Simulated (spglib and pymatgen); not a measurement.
Space group P-62c (No. 190); a = b = 6.947 Å, c = 12.977 Å, α = β = 90.00°, γ = 120.00°

```tsv
atom	site	symmetry	x	y	z
Sb	4f	3..	0.3333	0.6667	0.0536
Sb	6h	m..	0.3603	0.0393	0.2500
I	2a	32.	0.0000	0.0000	0.0000
O	12i	1	0.0574	0.5503	0.1402
O	2d	-6..	0.6667	0.3333	0.2500
```

In the conventional cell, repeated periodically, the Sb atom at (0.3603, 0.0393, 0.2500) of the first cell is removed; no atom relaxes.

**Question.** What space group results, and how do the sites split?

**Answer.** Monoclinic, point group m (order 2, from 12), Pearson symbol mP25. (No energy is implied.) Sites in one of the equivalent settings:

Space group Pm (No. 6); a = 6.9474 Å, b = 12.9769 Å, c = 6.9474 Å, α = 90.00°, β = 120.00°, γ = 90.00°

| atom | site | symmetry | x | y | z |
|---|---|---|---|---|---|
| Sb | 2c | 1 | 0.6667 | 0.1964 | 0.3333 |
| Sb | 2c | 1 | 0.3333 | 0.3036 | 0.6667 |
| Sb | 1a | m | 0.6397 | 0.0000 | 0.6791 |
| Sb | 1a | m | 0.0393 | 0.0000 | 0.3603 |
| Sb | 1a | m | 0.3209 | 0.0000 | 0.9607 |
| Sb | 1b | m | 0.6791 | 0.5000 | 0.6397 |
| Sb | 1b | m | 0.9607 | 0.5000 | 0.3209 |
| I | 2c | 1 | 0.0000 | 0.2500 | 0.0000 |
| O | 2c | 1 | 0.5502 | 0.1098 | 0.0574 |
| O | 2c | 1 | 0.5072 | 0.1098 | 0.4497 |
| O | 2c | 1 | 0.9426 | 0.1098 | 0.4928 |
| O | 2c | 1 | 0.0574 | 0.3902 | 0.5503 |
| O | 2c | 1 | 0.4497 | 0.3902 | 0.5072 |
| O | 2c | 1 | 0.4928 | 0.3902 | 0.9426 |
| O | 1b | m | 0.6667 | 0.5000 | 0.3333 |
| O | 1a | m | 0.3333 | 0.0000 | 0.6667 |

Coordinates from mp-28485 of the Materials Project (computed, not measured). Analysis: spglib and pymatgen, 0.01 Å.
